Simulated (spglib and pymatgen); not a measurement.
RbLu(WO$_{4}$)$_{2}$: trigonal, a = 6.0500 Å, b = 6.0500 Å, c = 8.0157 Å, α = 90.00°, β = 90.00°, γ = 120.00°.

Q: Compute d for (1 -2 3) and (2 -2 3) and their interplanar angle.

A: d(1 -2 3) = 2.003 Å, d(2 -2 3) = 1.871 Å, angle between normals 20.9°; both lie in the zone [032].

Q: Give the spacings of the planes (221) and (3 0 -1) and the angle between them.

A: d(221) = 1.486 Å, d(3 0 -1) = 1.706 Å, angle between normals 37.6°; both lie in the zone [-2 5 -6].

Q: Give the spacings of the planes (3 2 -2) and (2 -1 1) and the angle between them.

A: d(3 2 -2) = 1.151 Å, d(2 -1 1) = 2.830 Å, angle between normals 64.4°; both lie in the zone [0 -1 -1].

Structure: Materials Project mp-1209269, relaxed with DFT. (spglib and pymatgen; tolerance 0.01 Å.)
